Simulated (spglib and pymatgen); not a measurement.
# ZrHg3 structure problem

An unreduced description of a crystal follows.

```
CELL_PARAMETERS angstrom
     -1.09092     5.02628     3.54673
      0.95791     4.51461    -6.10328
     -2.62618     0.88525     3.44034
ATOMIC_POSITIONS crystal
  Hg 0.09556 0.65486 0.12445
  Hg 0.59556 0.15486 0.62445
  Hg 0.59556 0.65486 0.12445
  Zr 0.09556 0.15486 0.62445
```

Task: Find the space group, the conventional cell and the occupied Wyckoff positions.

Result: Cubic, point group m-3m, Pearson symbol cP4, Cu3Au type structure; the primitive cell holds 4 atoms. Sites, in one of the equivalent choices of origin:

Space group Pm-3m (No. 221); a = 4.418 Å, b = 4.418 Å, c = 4.418 Å, α = 90.00°, β = 90.00°, γ = 90.00°

| atom | site | symmetry | x | y | z |
|---|---|---|---|---|---|
| Zr | 1a | m-3m | 0.0000 | 0.0000 | 0.0000 |
| Hg | 3c | 4/mm.m | 0.0000 | 0.5000 | 0.5000 |

Coordinates from mp-1608 of the Materials Project (computed, not measured). (spglib and pymatgen; tolerance 0.01 Å.)
